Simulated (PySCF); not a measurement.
Gas-phase reaction: 2 B + 2 H₂ + N₂ → 2 HBNH

Energies from PySCF (xtb for GFN2), thermal terms from the rigid-rotor harmonic-oscillator model, ideal gas at 1 bar. † marks an energy on the PBE0/def2-TZVP geometry and frequencies; other levels use their own. CCSD(T) freezes the core. Open shells (unrestricted): B (multiplicity 2); the rest are closed-shell singlets. GFN2 has no spin-polarisation term. Spin-orbit splitting is ignored; it lowers the true energy and changes the entropy of B. HBNH: computed as isolated molecules; such fragments, hydroxides, amides, oligomers or adducts are transient or little studied in the gas. CCSD(T) isn't extrapolated to the basis-set limit.

```
level               ΔH°(298 K), kJ
------------------  --------------
BLYP/def2-TZVP†              -1054
CCSD(T)/def2-SVP†            -1011
GFN2-xTB                (withheld)
PBE0/def2-TZVP               -1097
ωB97M-V/def2-TZVP†      (withheld)
```

Q: What belongs in the gaps?

A: 
- GFN2-xTB, ΔH°(298 K), kJ: -1811
- ωB97M-V/def2-TZVP†, ΔH°(298 K), kJ: -1074
